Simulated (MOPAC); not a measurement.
Job for MOPAC: PM7 on CuGe, 2S+1 = 2, a spin state set in the input, which need not be the lowest, a point of a bond scan (R = 2.382 Å).

```
PM7 1SCF PRECISE CHARGE=0 UHF MS=0.5 THREADS=1
CuGe

Cu     0.00000000 1     0.00000000 1     0.00000000 1
Ge     0.00000000 1     0.00000000 1     2.38182700 1
```

Program output:

```
*******************************************************************************
 **                                                                           **
 **                              MOPAC v23.2.5                                **
 **                                                                           **
 *******************************************************************************
 ** MOPAC's Digital Object Identifier: https://doi.org/10.5281/zenodo.6511958 **
 **                                                                           **
 ** Please cite the open-source release paper for use of this MOPAC version:  **
 ** J. E. Moussa and J. J. P. Stewart (2026)                                  **
 ** MOPAC: An open-source semiempirical molecular orbital program             **
 ** J. Open Source Softw., 11(119), 8025, https://doi.org/10.21105/joss.08025 **
 *******************************************************************************

                              PM7 CALCULATION RESULTS

 *******************************************************************************
 *  PM7        - The PM7 Hamiltonian to be used
 *  UHF        - UNRESTRICTED HARTREE-FOCK CALCULATION
 *
 *
 *
 *                 CHARGE ON SYSTEM = 0
 *
 *
 *
 *  MS=        - IN MECI, MAGNETIC COMPONENT OF SPIN =  0.5
 *  PRECISE    - TIGHTER CRITERIA TO BE USED
 *  1SCF       - DO 1 SCF AND THEN STOP
 *  THREADS=1  - MULTI-THREADING NOT USED
 *  T=         - A TIME OF 172800.0 SECONDS REQUESTED
 *  DUMP=N     - RESTART FILE WRITTEN EVERY 7200.0 SECONDS REQUESTED
 *******************************************************************************
PM7 1SCF PRECISE CHARGE=0 UHF MS=0.5 THREADS=1
 CuGe

   ATOM   CHEMICAL          X               Y               Z
  NUMBER   SYMBOL      (ANGSTROMS)     (ANGSTROMS)     (ANGSTROMS)

     1      Cu          0.00000000  *   0.00000000  *   0.00000000  *
     2      Ge          0.00000000  *   0.00000000  *   2.38182700  *



          CARTESIAN COORDINATES

    NO.       ATOM           X           Y           Z

     1        Cu          0.0000      0.0000      0.0000
     2        Ge          0.0000      0.0000      2.3818

 General Reference for PM7:
 "Optimization of Parameters for Semiempirical Methods VI: More Modifications to the
 NDDO Approximations and Re-optimization of Parameters", J. J. P. Stewart, J. Mol. Mod., 1:32, 19 (2013)
 https://link.springer.com/article/10.1007/s00894-012-1667-x

           Empirical Formula: Cu Ge  =     2 atoms



      MOLECULAR POINT GROUP   :   C*v


          UHF CALCULATION, NO. OF ALPHA ELECTRONS =    8
                           NO. OF BETA  ELECTRONS =    7

 -------------------------------------------------------------------------------
 PM7 1SCF PRECISE CHARGE=0 UHF MS=0.5 THREADS=1
 CuGe



     1SCF WAS SPECIFIED, SO BFGS WAS NOT USED
     SCF FIELD WAS ACHIEVED


                              PM7 CALCULATION
                                                       MOPAC v23.2.5 Linux




          FINAL HEAT OF FORMATION =        127.69999 KCAL/MOL =     534.29677 KJ/MOL


          COSMO AREA              =         87.94 SQUARE ANGSTROMS
          COSMO VOLUME            =         73.92 CUBIC ANGSTROMS

          IONIZATION POTENTIAL    =          5.539849 EV
          ALPHA SOMO LUMO (EV)    =         -5.540 -0.020
          BETA  SOMO LUMO (EV)    =         -6.944  0.390
          NO. OF ALPHA ELECTRONS  =          8
          NO. OF BETA  ELECTRONS  =          7
          MOLECULAR WEIGHT        =        136.1360         POINT GROUP:  C*v

          MOLECULAR DIMENSIONS (Angstroms)

            Atom       Atom       Distance
           Ge     2   Cu     1     2.38183
           Ge     2   Cu     1     0.00000
           Cu     1   Ge     2     0.00000


          SCF CALCULATIONS        =          1





   ATOM   CHEMICAL          X               Y               Z
  NUMBER   SYMBOL      (ANGSTROMS)     (ANGSTROMS)     (ANGSTROMS)

     1      Cu          0.00000000  *   0.00000000  *   0.00000000  *
     2      Ge          0.00000000  *   0.00000000  *   2.38182700  *

                             CARTESIAN COORDINATES

   1   Cu        0.000000000     0.000000000     0.000000000
   2   Ge        0.000000000     0.000000000     2.381827000


           Empirical Formula: Cu Ge  =     2 atoms



      MOLECULAR POINT GROUP   :   C*v


          ALPHA EIGENVALUES
 -13.48563 -10.21597 -10.21547 -10.20910 -10.20534 -10.20385  -7.23822  -5.53985
  -0.02020   4.16454  26.51794  26.53877  27.09776


           BETA EIGENVALUES
 -12.81519 -10.24638 -10.24594 -10.23901 -10.23492 -10.23320  -6.94432   0.38968
   1.16493   4.05928  26.51921  26.53910  27.10645


              NET ATOMIC CHARGES AND DIPOLE CONTRIBUTIONS

  ATOM NO.   TYPE          CHARGE      No. of ELECS.   s-Pop       p-Pop       d-Pop
    1         Cu           0.299861       10.7001     0.67119     0.02912     9.99983
    2         Ge          -0.299861        4.2999     1.92193     2.37793
 DIPOLE           X         Y         Z       TOTAL
 POINT-CHG.     0.000     0.000    -3.431     3.431
 HYBRID         0.000     0.000    -1.386     1.386
 SUM            0.000     0.000    -4.816     4.816


          ATOMIC ORBITAL ELECTRON POPULATIONS

     Atom    s        px        py        pz      x^2-y^2     xz        z^2       yz        xy
    1 Cu   0.67119   0.00223   0.00000   0.02688   2.00000   1.99997   1.99994   1.99992   2.00000
    2 Ge   1.92193   0.99780   0.00008   1.38006


                    (SZ)    =    0.500000
                    (S**2)  =    0.753300


          ATOMIC ORBITAL SPIN POPULATIONS

    Atom   Total    s     px     py     pz   x^2-y^2  xz     z^2    yz     xy
         Atomic
    1 Cu -0.0508 -0.054  0.002  0.000  0.001 -0.000  0.000  0.000 -0.000 -0.000
    2 Ge  1.0508  0.004  0.998  0.000  0.049

 **********************
 *                    *
 * JOB ENDED NORMALLY *
 *                    *
 **********************




 == MOPAC DONE ==
```

The run finished.

Cost: very roughly 0.03 core-seconds.
